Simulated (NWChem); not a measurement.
# C2H4OSe; SMILES C1OC[Se]1

```xyz
8

C      0.0000     1.0984     0.8376
O      0.0000     0.0000     1.7124
C      0.0000    -1.0984     0.8376
Se     0.0000     0.0000    -0.8091
H      0.9037     1.7222     0.9399
H     -0.9037     1.7222     0.9399
H     -0.9037    -1.7222     0.9399
H      0.9037    -1.7222     0.9399
```
Atoms are numbered in this order, from 1.

Computed with NWChem. The geometry was optimised at PBE0/def2-SVP. Ions are spin-unrestricted doublets at the neutral geometry; other ion states weren't tried.

```tsv
level	vertical ionisation energy, ΔSCF (eV)	−ε(HOMO) (eV)	ΔSCF minus −ε(HOMO) (eV)
B3LYP/aug-cc-pVDZ	8.66	6.17	2.49
PBE/aug-cc-pVDZ	8.38	5.19	3.19
BHandHLYP/aug-cc-pVDZ	8.65	7.43	1.22
```
